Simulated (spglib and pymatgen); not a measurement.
This cell was written in a non-standard basis with a shifted origin.

```
CsAl(MoO4)2
1.0
   -2.82516     4.89332     8.26479
    0.00000     0.00000    -8.26479
   -2.82516    -4.89332    -8.26479
Al Cs Mo O
1 1 2 8
Direct
  0.33230   0.99836   0.36066
  0.33230   0.49836   0.36066
  0.66563   0.46282   0.02732
  0.99897   0.53391   0.69399
  0.01729   0.70502   0.20315
  0.17480   0.81919   0.51816
  0.48981   0.70502   0.67567
  0.66563   0.25069   0.02732
  0.48981   0.17753   0.20315
  0.64731   0.29171   0.51816
  0.99897   0.74604   0.69399
  0.17480   0.29171   0.04565
```

Q: Reduce this cell to its standard setting and name the space group.

A: Trigonal, point group -3m, Pearson symbol hP12; the primitive cell holds 12 atoms. Sites, in one of the equivalent choices of origin:

Space group P-3m1 (No. 164); a = b = 5.650 Å, c = 8.265 Å, α = β = 90.00°, γ = 120.00°

```csv
atom,site,symmetry,x,y,z
Cs,1a,-3m.,0.0000,0.0000,0.0000
Al,1b,-3m.,0.0000,0.0000,0.5000
Mo,2d,3m.,0.6667,0.3333,0.2978
O,2d,3m.,0.6667,0.3333,0.0857
O,6i,.m.,0.3150,0.1575,0.3642
```

Coordinates from mp-505784 of the Materials Project (computed, not measured). (spglib and pymatgen; tolerance 0.01 Å.)
